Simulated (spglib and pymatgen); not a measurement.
Simulated powder pattern, Fe Kα, λ = 1.93735 Å (kinematic, ideal powder, no thermal factors, no anomalous dispersion; the 14 strongest lines at most, above 1 %, up to 2θ = 90°):

```json
[
 {"2θ (°)": "29.92", "I/Imax (%)": "9.8"},
 {"2θ (°)": "43.30", "I/Imax (%)": "32"},
 {"2θ (°)": "44.61", "I/Imax (%)": "100"},
 {"2θ (°)": "44.63", "I/Imax (%)": "42"},
 {"2θ (°)": "48.65", "I/Imax (%)": "8.8"},
 {"2θ (°)": "51.80", "I/Imax (%)": "16"},
 {"2θ (°)": "53.10", "I/Imax (%)": "34"},
 {"2θ (°)": "53.17", "I/Imax (%)": "50"},
 {"2θ (°)": "67.60", "I/Imax (%)": "7.3"},
 {"2θ (°)": "71.82", "I/Imax (%)": "22"},
 {"2θ (°)": "75.65", "I/Imax (%)": "6.5"},
 {"2θ (°)": "77.36", "I/Imax (%)": "10.0"},
 {"2θ (°)": "82.76", "I/Imax (%)": "6.8"},
 {"2θ (°)": "89.00", "I/Imax (%)": "19"}
]
```

Question: Which structure gives this pattern?
A. ErGePd, Imm2 (No. 44), a = 4.3871 Å, b = 20.8664 Å, c = 7.6043 Å, α = β = γ = 90.00°
B. DyGePd, Imm2 (No. 44), a = 4.3340 Å, b = 20.8959 Å, c = 7.4949 Å, α = β = γ = 90.00°
C. Dy4Ga12Pd, Im-3m (No. 229), a = b = c = 8.5499 Å, α = β = γ = 90.00°

Answer: B, DyGePd, Imm2 (No. 44), a = 4.3340 Å, b = 20.8959 Å, c = 7.4949 Å, α = β = γ = 90.00°

Other candidates: Dy4Ga12Pd, DFT-relaxed, Materials Project mp-1188432; ErGePd, DFT-relaxed, Materials Project mp-1106394.

The structure is the DFT-relaxed one (GGA, GGA+U or r2SCAN) of Materials Project entry mp-1190104. (spglib and pymatgen; tolerance 0.01 Å.)
